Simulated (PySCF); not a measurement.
Gas-phase reaction: 3 SiHF₂ ⇌ 2 SiHF + SiF₄ + H

Computed with PySCF (xtb for GFN2) and rigid-rotor harmonic-oscillator thermochemistry at 1 bar. † marks an energy on the PBE0/def2-TZVP geometry and frequencies; other levels use their own. MP2 freezes the core. Open shells (unrestricted): SiHF₂ (multiplicity 2), H (multiplicity 2); the rest are closed-shell singlets. GFN2 has no spin-polarisation term. SiHF₂, SiHF: computed as isolated molecules; such fragments, hydroxides, amides, oligomers or adducts are transient or little studied in the gas. MP2 isn't extrapolated to the basis-set limit.

MP2/def2-SVP† gives ΔH°(298 K) = 65 kJ.

Question: What do GFN2-xTB, BLYP/def2-TZVP†, ωB97M-V/def2-TZVP† give?

Answer: GFN2-xTB: 109 kJ; BLYP/def2-TZVP†: 87 kJ; ωB97M-V/def2-TZVP†: 41 kJ. For scale, ΔH°(298 K) is 65 kJ at this level, 41 kJ at ωB97M-V/def2-TZVP†, and runs from 40 to 141 kJ over the 20 levels computed.
